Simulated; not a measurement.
**Optical spectrum of Y4S3N2 (C2/m) with electron-hole interaction**

Aim: the lowest excitons of Y4S3N2 (C2/m), their binding, and the absorption edge.

Program: an electronic-structure code. Level of theory: G0W0 and the Bethe-Salpeter equation on PBE, plane waves, PAW. Results are calculated unless marked as measured.

### 1. Set-up

It takes space group C2/m (No. 12, monoclinic). Conventional cell: a = 12.924 Å, b = 3.831 Å, c = 9.850 Å, α = 90.00°, β = 128.38°, γ = 90.00°. Y has 3 N at 2.23 to 2.32 Å and 3 S at 2.88 to 2.92 Å nearest. Nearest to Y lie 1 N at 2.14 Å and 5 S at 2.73 to 3.03 Å. Nearest to S lie 6 Y at 2.80 to 2.88 Å. Nearest to S lie 5 Y at 2.73 to 3.03 Å. Nearest to N lie 4 Y at 2.14 to 2.32 Å. Farther neighbours and most contacts between anions are not listed.

As a file:

```
Y S N
1.0
     6.46225   -1.91552    0.00000
     6.46225    1.91552    0.00000
    -6.11508    0.00000    7.72185
Y S N
4 3 2
Direct
  0.76032 0.76032 0.64852
  0.23968 0.23968 0.35148
  0.43655 0.43655 0.14568
  0.56345 0.56345 0.85432
  0.00000 0.00000 0.00000
  0.17442 0.17442 0.78434
  0.82558 0.82558 0.21566
  0.64304 0.64304 0.36114
  0.35696 0.35696 0.63886
```

The cell and positions are those that the Materials Project relaxed with its own functionals (PBE, PBE+U or r2SCAN), kept fixed.

### 2. The shift of the conduction bands

Now the one-shot GW correction: screening in the RPA, then the self-energy of the levels asked for. This step takes PAW set soft_1 files.

This step: G0W0 on PBE, plane waves, PAW; PAW set soft_1.

Contents of input.yaml:

```yaml
crystal:
  lattice:
    - [6.4622478753, -1.9155154099, 0.0]
    - [6.4622478753, 1.9155154099, 0.0]
    - [-6.1150777327, 0.0, 7.7218549571]
  atoms:
    - { symbol: "Y", position: [0.76032434, 0.76032434, 0.64851811] }
    - { symbol: "Y", position: [0.23967566, 0.23967566, 0.35148189] }
    - { symbol: "Y", position: [0.43654668, 0.43654668, 0.14567864] }
    - { symbol: "Y", position: [0.56345332, 0.56345332, 0.85432136] }
    - { symbol: S, position: [0.0, 0.0, 0.0] }
    - { symbol: S, position: [0.17442465, 0.17442465, 0.78433872] }
    - { symbol: S, position: [0.82557535, 0.82557535, 0.21566128] }
    - { symbol: "N", position: [0.64303648, 0.64303648, 0.36114028] }
    - { symbol: "N", position: [0.35696352, 0.35696352, 0.63885972] }
kpoints:
  mp_grid: { grid: [4, 4, 2] }
hamiltonian:
  xc: pbe
  pseudopotentials: { kind: paw, paw: { folder: soft_1 } }
scf:
  occupations: { method: fixed }
gw:
  n_empty_bands: 1048
  ecut_chi: 180.0
  qp_bands: [v3, c3]
  qp_kpoints: band_edges
  screening: { model: contour_deformation }
```

On the command line:

```sh
> dft run input.yaml --threads 2 --pin off --max-ram 92160MiB --backend cuda --events-out ev --progress --plain --runs-dir out --devices 1 --max-vram 13GiB
```

Numbers of over 12 decimals in the logs are rounded to 6 here.

What it wrote:

```text
GPUs: using 1 of 1 available (devices: 1).
Engine: dft, x86_64-unknown-linux-gnu
Pseudopotentials: kind: paw
Pseudopotential: Y, paw, valence charge 11, recommended cutoff 420 eV (normal), soft_1/Y.paw
Pseudopotential: S, paw, valence charge 6, recommended cutoff 420 eV (normal), soft_1/S.paw
Pseudopotential: N, paw, valence charge 5, recommended cutoff 420 eV (normal), soft_1/N.paw
Functional definition: PBE
  parameter kappa = 0.804
  parameter beta = 0.066725
  exchange = pbe_x(kappa = kappa, mu = beta*pi^2/3)
  correlation = pbe_c(beta = beta)
device memory: the entry about to start is reckoned to put 3.0 GiB on a device that reports 50.4 GiB free (of which the cap on the GPU budget leaves the run 13.0 GiB)
GPU FFT provider: cuFFT
GPU libraries: cuBLAS 13.8.2, cuFFT 12.4.0, cuSOLVER 12.3.4
Crystal: 9 atoms, lattice volume = 191.171 Å³
Basis set: ecut = 420 eV, 3763 PW (Γ)
Bands: 45, of which v1, the nominal top of the filled ones, is band 36 counted from 1 (35 counted from 0)
Symmetry: 4 space group operations
Space group: C2/m (ITA 12), of the structure as read, at distance tolerance 5.8e-5 Å
k-points: 14 of 32
Non-local potential: Y, projectors of the file, l = 0: 3, l = 1: 2, l = 2: 2, l = 3: 1
Non-local potential: S, projectors of the file, l = 0: 2, l = 1: 2, l = 2: 1
Non-local potential: N, projectors of the file, l = 0: 2, l = 1: 2, l = 2: 1
PAW form: soft (Blöchl's): semilocal exchange-correlation on the pseudo side does not see the compensation charge
PAW one-centre angular grid: Y, 590 points (default); XC on 64 Gauss nodes
PAW one-centre angular grid: S, 110 points (default); XC on 64 Gauss nodes
[...]
gw.qp_kpoints: band_edges: 12 of 14 stored k-points solved, in 1 pass; an edge of the gap read off the rows below is read off those points alone
    valence top: of the k-points left out ik 10 came nearest to being solved in a further pass, in band 36 (counted from 1, as in the quasiparticle table): it holds the edge there only if its correction is more favourable than any solved in that band by at least 0.558 eV; those differ by 0.166 eV
    conduction bottom: of the k-points left out ik 8 came nearest to being solved in a further pass, in band 37 (counted from 1, as in the quasiparticle table): it holds the edge there only if its correction is more favourable than any solved in that band by at least 0.693 eV; those differ by 0.150 eV
    ik  band        ε_KS         Σx   Σc(E_QP)       V_xc       Z   E_QP_lin       E_QP  E_QP is
     0    34      7.1764   -18.2176     2.0702   -15.3399  0.7501     6.3571     6.3690  root
     0    35      7.3814   -19.0437     2.2336   -16.0982  0.7450     6.6606     6.6694  root
     0    36      7.8685   -20.2317     2.5217   -17.1393  0.7383     7.2921     7.2977  root
     0    37      9.8050    -7.5458    -4.4205   -12.3603  0.7856    10.2011    10.1990  root
     0    38     10.7275    -7.7764    -4.6848   -12.9291  0.7778    11.1988    11.1954  root
     0    39     11.1938    -6.6799    -4.1386   -10.9667  0.7926    11.3423    11.3420  root
     1    34      7.2538   -18.8973     2.1589   -15.9381  0.7506     6.4428     6.4537  root
     1    35      7.3109   -20.1729     2.8195   -16.7622  0.7304     6.7124     6.7198  root
[...]
13    36      8.0189   -20.1330     2.4272   -17.1273  0.7409     7.4350     7.4405  root
    13    37      9.4882    -8.2694    -3.9546   -12.5436  0.7839     9.8089     9.8078  root
    13    38     10.5241    -6.9869    -4.3316   -11.6207  0.7871    10.8277    10.8263  root
    13    39     11.3590    -8.5898    -4.7871   -13.9614  0.7847    11.9486    11.9435  root
[key lines of the parts left out:]
SCF converged after 10 iterations
Free energy (F): -18886.652592 eV
Fermi energy:    8.018904 eV
```

The job ended after 91 s (1 × NVIDIA H100 80GB HBM3 (shared by 6 runs) with 2 threads of AMD EPYC 7R13 (Zen 3), shared host; peak memory 4.3 GiB).

This step gave:

| Property | Result |
| --- | --- |
| bands summed | 1084 |
| RPA ε∞ on this mesh (eigenvalues) | 5.882, 6.078, 6.478 |
| plane waves in the screening matrix | 1059 |
| q-points in the mesh | 32 |
| G0W0 gap on the mesh | 2.314 eV |
| k of the valence top | -0.5, -0.5, -0.5 |
| k of the conduction bottom | -0.5, -0.5, 0 |
| starting gap on the mesh | 1.429 eV |
| Z at the valence top | 0.7409 |
| Z at the conduction bottom | 0.7840 |
| least direct G0W0 gap on the computed points | 2.367 eV |

The gap on the mesh goes from 1.43 eV to 2.31 eV, a correction of +0.89 eV. Between the two edge states, bare exchange in place of the xc potential would open the gap by 7.25 eV, and correlation takes back 6.36 eV.

The least gap on the mesh changes by +0.885 eV and the levels at the start's least direct gap part by 0.898 eV; the latter is taken as a rigid shift (scissors) of the empty bands in the next step.

### 3. Excitons and spectrum

Light makes an electron and a hole together. The Bethe-Salpeter equation adds their screened attraction and their exchange, in a window of bands around the gap. The screening is rebuilt for this mesh, statically, with 310 empty bands and 150 eV, which need not match the G0W0 run that gave the shift.

This step: Bethe-Salpeter equation with static RPA screening on PBE, plane waves, PAW; PAW set soft_1.

input.yaml, as its differences from that of step 2:

```diff
@@ -16,3 +16,3 @@
 kpoints:
-  mp_grid: { grid: [4, 4, 2] }
+  mp_grid: { grid: [6, 6, 2] }
 hamiltonian:
@@ -23,6 +23,14 @@
 gw:
-  n_empty_bands: 1048
-  ecut_chi: 180.0
-  qp_bands: [v3, c3]
-  qp_kpoints: band_edges
-  screening: { model: contour_deformation }
+  n_empty_bands: 310
+  ecut_chi: 150
+  qp_bands: [v1, c1]
+  qp_kpoints: []
+  bse:
+    transition_bands: [v15, c7]
+    qp_source: scissors
+    spin: both
+    broadening: 0.15
+    e_max: 8
+    de: 0.05
+    n_excitons: 12
+    scissors: 0.898
```

What it wrote:

```text
GPUs: using 1 of 1 available (devices: 1).
[...]
GPU FFT provider: cuFFT
GPU libraries: cuBLAS 13.8.2, cuFFT 12.4.0, cuSOLVER 12.3.4
Crystal: 9 atoms, lattice volume = 191.171 Å³
Basis set: ecut = 420 eV, 3763 PW (Γ)
Bands: 45, of which v1, the nominal top of the filled ones, is band 36 counted from 1 (35 counted from 0)
[... 1 set-up line left out ...]
[...]
k-points: 26 of 72
[...]
GPU buffer pool allocated for 165888 grid points (all kernels)
[...]
SCF iter   1: F=—  HF=-18889.043164 eV  |F-HF|=—  |Δ(HF+E_count)|=         —  Δρ=5.36e-2  dr2=1.05e1  ethr=3.10e-3  ⟨swp⟩=5.0  Hψ=3965  notcnv=0  defer=172
[...]
SCF iter  10: F=-18886.660416 eV  HF=-18886.660416 eV  |F-HF|=1.01e-8  |Δ(HF+E_count)|=   1.07e-7  Δρ=2.05e-6  dr2=1.30e-8  ethr=1.39e-10  ⟨swp⟩=13.8  Hψ=5288  notcnv=0
SCF 1 converged in 10 iterations: F = -18886.660416 eV  dr2 = 1.30e-8
[...]
NSCF: frozen V_eff on 26 k-points, pencils in batches of 32, up to order 180
[...]
NSCF: frozen V_eff on 26 k-points
G₀W₀ screening: q 1/26
[... further progress lines ...]
BSE kernel: spin channel 1/2
BSE solve: spin channel 1/2
BSE kernel: spin channel 2/2
BSE solve: spin channel 2/2
[...]
SCF converged after 10 iterations
Free energy (F): -18886.660416 eV
[...]
Internal energy: -18886.660416 eV  (E = F + TS)
E sigma→0 (E₀):  -18886.660416 eV
Fermi energy:    8.018880 eV
[...]
--- Band table (eV; the first three rows and the last of 26) ---
  k-point 0: bands = [... 32 lower, 6.7901, 7.1748, 7.3803, 7.8686, 9.8035, 10.7265, 11.1936, 11.4651, ... 5 higher]
  k-point 1: bands = [... 32 lower, 6.8587, 7.2521, 7.3116, 7.4435, 9.8530, 10.6386, 11.2801, 11.6058, ... 5 higher]
  k-point 2: bands = [... 32 lower, 6.9296, 7.0981, 7.2412, 7.7001, 10.3905, 11.1201, 11.5338, 11.5727, ... 5 higher]
  k-point 25: bands = [... 32 lower, 6.9357, 6.9747, 7.1613, 8.0189, 9.4869, 10.5237, 11.3589, 11.4295, ... 5 higher]
--- G₀W₀: static screening alone, 72 q-points, 310 empty bands' worth ---
[...]
no quasiparticle row is asked (gw.qp_kpoints: []): no self-energy is formed
--- BSE, the full Hamiltonian: transition bands 22..43 (1-based), QP source scissors Δ = 0.8980 eV, η = 0.1500 eV ---
  direct gap over the transition bands E_g = 2.3660 eV
  independent-particle ε₂ (isotropic): the first peak in photon energy that reaches 0.5 of the largest value on the photon grid stands at 4.1000 eV
  singlet: D = 7560 transitions (at most N_k N_v N_c = 72·15·7), matrices of 228.75 MB by symmetry, their asymmetry as assembled 2.15e-18
    solver: dense (7560 poles)
    ε₂ (isotropic): the first peak in photon energy that reaches 0.5 of the largest value on the photon grid stands at 4.4500 eV
    lowest excitons Ω (binding E_g − Ω): Ω1 = 2.1039 eV (0.2622 eV) Ω2 = 2.3987 eV (-0.0326 eV) Ω3 = 2.4328 eV (-0.0667 eV)
  triplet (exchange-off; dark — its exciton energies are the physical product): D = 7560 transitions (at most N_k N_v N_c = 72·15·7), matrices of 228.75 MB by symmetry, their asymmetry as assembled 2.15e-18
    solver: dense (7560 poles)
[...]
```

The job ended after 2.7 min (1 × NVIDIA H100 80GB HBM3 (shared by 6 runs) with 2 threads; peak memory 3.5 GiB).

bse_excitons_triplet.tsv:

```text
# bse excitons: channel = triplet (dark — its exciton energies are the physical product), n_excitons = 12 (ranked ascending in energy_ev)
# transition_bands = [22, 43] (1-based inclusive; [v15, c7]), kernel dimension D = 7560 (at most N_k N_v N_c = 72 x 15 x 7), memory of the matrices that symmetry leaves = 228746368 bytes
# qp_source = scissors, shift_ev = 0.898000
# broadening_ev = 0.150000
# hamiltonian = full (excitation and de-excitation coupled)
# exchange_cutoff = none
# solver = dense
# direct_gap_ev = 2.366040
# matrix_asymmetry = 2.151543e-18
# rank	energy_ev	weight_ang2	binding_ev
1	2.098398	2.596401e-1	0.267642
2	2.393535	2.010877e-1	-0.027495
3	2.430918	0.000000e0	-0.064877
4	2.482493	4.100789e-1	-0.116453
5	2.491450	0.000000e0	-0.125409
6	2.617981	8.382103e-2	-0.251941
7	2.629240	0.000000e0	-0.263200
8	2.644516	4.270714e-2	-0.278476
9	2.839934	2.986855e-2	-0.473893
10	2.864718	3.618384e-1	-0.498678
11	2.869147	0.000000e0	-0.503107
12	2.888681	0.000000e0	-0.522641
```

Numbers from this step:

```
RPA ε∞ on this mesh (eigenvalues)                              : 5.869, 6.050, 6.313
lowest singlet exciton                                         : 2.104 eV
binding of the lowest state below the direct gap               : 0.2622 eV
first strong exciton (over a fiftieth of the strongest listed) : 2.104 eV
direct gap of the transition levels                            : 2.366 eV
transitions in the window                                      : 7560
lowest triplet exciton                                         : 2.098 eV
triplet binding                                                : 0.2676 eV
```

The binding is 0.93 times the screened Coulomb term of one mesh cell (0.28 eV), so it is not shown settled.

The lowest singlet stands at 2.104 eV, 0.262 eV under the least direct gap on its mesh.

Singlet. Exciton lines, with heights relative to the strongest:

```csv
position (eV),label,"weight, relative"
2.104,binding 0.262 eV,62
2.399,0.033 eV above the gap,47
2.433,0.067 eV above the gap,0.0
2.485,0.119 eV above the gap,100
2.496,0.130 eV above the gap,0.0
2.619,0.253 eV above the gap,21
2.631,0.265 eV above the gap,0.0
2.645,0.279 eV above the gap,13
2.858,0.492 eV above the gap,6.3
2.872,0.506 eV above the gap,53
2.882,0.516 eV above the gap,0.0
2.897,0.531 eV above the gap,0.0
```

Labels count from the least direct gap. A state built on deeper or higher bands can be bound though it lies near or above that gap.

Lorentzian half-width 0.15 eV; transition window only. Limits: finite bands, cutoff and mesh; no spin-orbit coupling; exciton not shown settled in the k mesh. The ε₂ by photon energy; read off at these points:

```csv
photon energy (eV),BSE xx,BSE yy,BSE zz,"no interaction, no local fields xx","no interaction, no local fields yy","no interaction, no local fields zz"
0.000,0,0,0,0,0,0
0.250,0.0132,0.0137,0.0102,0.00907,0.00913,0.00731
0.500,0.0271,0.0281,0.0210,0.0185,0.0186,0.0149
0.750,0.0425,0.0439,0.0328,0.0287,0.0287,0.0230
1.000,0.0605,0.0622,0.0463,0.0401,0.0400,0.0321
1.250,0.0829,0.0843,0.0630,0.0536,0.0529,0.0427
1.500,0.113,0.112,0.0850,0.0700,0.0683,0.0556
1.750,0.156,0.151,0.120,0.0914,0.0874,0.0728
2.000,0.229,0.206,0.208,0.121,0.112,0.100
2.250,0.382,0.297,0.255,0.173,0.146,0.171
2.500,0.693,0.472,0.353,0.255,0.197,0.219
2.750,1.20,0.955,0.510,0.461,0.281,0.272
3.000,3.48,2.70,1.00,0.687,0.460,0.360
3.250,4.42,3.71,1.76,1.76,1.04,0.645
3.500,4.26,5.02,4.17,2.72,2.04,0.978
3.750,4.76,6.98,4.23,3.26,2.95,1.82
4.000,4.58,6.95,5.28,4.06,4.52,3.39
4.250,5.91,7.20,7.28,3.57,5.47,3.76
4.350,6.10,7.65,7.32,3.81,5.78,4.32
4.450,6.54,7.96,7.08,4.41,6.06,4.86
4.500,6.70,7.66,7.03,4.70,6.02,5.04
4.750,7.71,6.90,7.16,5.43,6.48,5.57
4.850,7.81,7.16,6.86,5.61,6.90,5.83
5.000,7.51,7.68,6.51,6.32,7.00,6.59
5.250,6.30,6.33,5.77,8.06,7.62,7.11
5.350,5.92,6.06,5.66,8.30,8.19,7.08
5.500,5.47,6.27,5.33,8.11,8.28,6.86
5.750,4.91,5.55,4.16,7.48,8.27,6.79
6.000,4.20,4.38,3.81,6.26,7.75,5.64
6.250,3.46,3.59,3.02,5.47,6.22,5.17
6.500,2.83,2.96,2.19,5.13,5.12,4.65
6.750,2.38,2.75,1.72,4.37,4.26,3.89
7.000,1.88,2.08,1.47,4.00,3.93,3.16
7.250,1.63,1.62,1.26,2.88,3.09,2.55
7.500,1.31,1.11,1.02,2.27,2.57,2.31
7.750,1.08,0.905,0.873,1.93,1.82,1.90
8.000,0.775,0.605,0.788,1.58,1.33,1.43
```

### 4. What came out

| Property | Result |
| --- | --- |
| direct gap of the transition levels | 2.366 eV |
| lowest singlet exciton | 2.104 eV (not shown settled in the k mesh) |
| binding of the lowest state below the direct gap | 0.262 eV (not shown settled in the k mesh) |
| first strong exciton (over a fiftieth of the strongest listed) | 2.104 eV (not shown settled in the k mesh) |
| lowest triplet exciton | 2.098 eV (not shown settled in the k mesh) |
| BSE settings | 6×6×2 mesh, bands v15 to c7, scissors 0.898 eV, screening to 150 eV, broadening 0.15 eV |
| known limits | not at the basis limit; no spin-orbit coupling |

**Reading.** The lowest singlet lies at 2.104 eV, 0.262 eV below the direct gap of 2.366 eV and is bright. The lowest triplet lies 5 meV below the lowest singlet; electron-hole exchange lifts the singlet. Averaged over the axes and within the window, the tallest peak of ε₂ lies at 5.4 eV without the electron-hole interaction and at 4.9 eV with it (not always the same feature), and its height goes from 7.9 to 7.3; the share of the area under ε₂ that lies below the direct gap goes from 1 % (broadening alone) to 1 %. One cell of this mesh carries a screened Coulomb term of about 0.28 eV (Madelung constant of a cube times e² over ε∞ and the supercell's size, a rough estimate for this lattice), and the binding is 0.93 times that, so much of it may be the mesh's own, and it is not shown settled. A rigid shift treats all transitions alike. In the G0W0 table the openings from the upper filled bands to the empty bands at the same k run from +0.72 to +1.29 eV (median +1.04), where the shift is +0.90 eV, so peaks stand off by such differences. Screening is static and electronic alone, with no phonons, and the spectrum holds only transitions inside the band window. The many-body steps are scalar-relativistic: spin-orbit coupling is not in them.

[Paths, hosts, dates, memory and timing lines, banners, echoed tables and standing remarks are left out of the program output.]

[Logs are printed without paths, hosts, clocks, repeated set-up lines and the standing remarks that a program may print on its own settings, such as how far it seeks lower states.]

[Runs of the session that timed out or met a known fault of the program may be left out.]

[Cells called generated may have been cut or substituted from an entry of the Crystallography Open Database or the Materials Project.]

[Hosts, paths, dates, database ids (printed as entryN), source tags and the programs' standing remarks are cut or masked in the printed files.]
